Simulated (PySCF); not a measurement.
Gas-phase reaction: 3 AlH2Cl + N2 → 3 AlCl + 2 NH3

Method: PySCF energies plus ideal-gas RRHO corrections (1 bar). † marks an energy on the PBE0/def2-TZVP geometry and frequencies; other levels use their own. 6-31G* has spherical d functions here. All species are closed-shell singlets. B3LYP is the form with VWN-RPA correlation. AlH2Cl: computed as isolated molecules; such fragments, hydroxides, amides, oligomers or adducts are transient or little studied in the gas.

| level | ΔH°(298 K), kJ |
|---|---|
| B3LYP/6-31G* | … |
| BLYP/def2-TZVP† | 86 |
| HF/6-31G* | 197 |
| M06-2X/def2-TZVP† | 77 |
| PBE/def2-SVP | 112 |
| PBE0/def2-TZVP | … |
| r2SCAN/def2-TZVP† | 141 |
| LDA/def2-TZVP† | … |
| ωB97M-V/def2-TZVP† | 94 |
| ωB97X-V/def2-TZVP† | … |

Question: What belongs in the gaps?

Answer: 
- B3LYP/6-31G*, ΔH°(298 K), kJ: 118
- PBE0/def2-TZVP, ΔH°(298 K), kJ: 86
- LDA/def2-TZVP†, ΔH°(298 K), kJ: 39
- ωB97X-V/def2-TZVP†, ΔH°(298 K), kJ: 155
